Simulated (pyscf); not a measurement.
Structures and frequencies: ωB97X-D3(BJ)/def2-SVP in PySCF.

Question: Estimate by transition-state theory the rate constant of F–CH(F)–C(F)(F)–F (SMILES FC(F)C(F)(F)F) + H• (SMILES [H]) -> F–C•(F)–CH(F)–F (SMILES F[C](F)C(F)F) + HF (SMILES F) (doublet surface; C–F broken, F–H formed) at 600 K, with ωB97M-D3(BJ)/def2-TZVP energies (ideal gas, 1 atm, RRHO with modes under 100 cm⁻¹ raised to 100, one conformer, R ln 2 for rigid chiral ones; no tunnelling).

Answer: The electronic barrier is 38.5 kcal/mol and the thermal terms add +12.3, so ΔG‡ = 50.8 kcal/mol. With k_BT/h = 1.25e+13 s⁻¹ and RT = 1.192 kcal/mol, and a volume of 8.18e-20 cm³ per molecule at 1 atm, k = 3.2e-25 cm³ molecule⁻¹ s⁻¹. Wigner's tunnelling factor for 1987i cm⁻¹ would be 1.95, likely too low at so high a frequency. A shift of 1 kcal/mol in the barrier changes k by a factor 2.3. F–C•(F)–CH(F)–F lies 7.2 kcal/mol over its isomer F–CH•–C(F)(F)–F, and others may lie lower still (electronic energy, ωB97M-D3(BJ)). One saddle was located; it need not be the lowest between these sides. The angle at the transferred F is 177°.
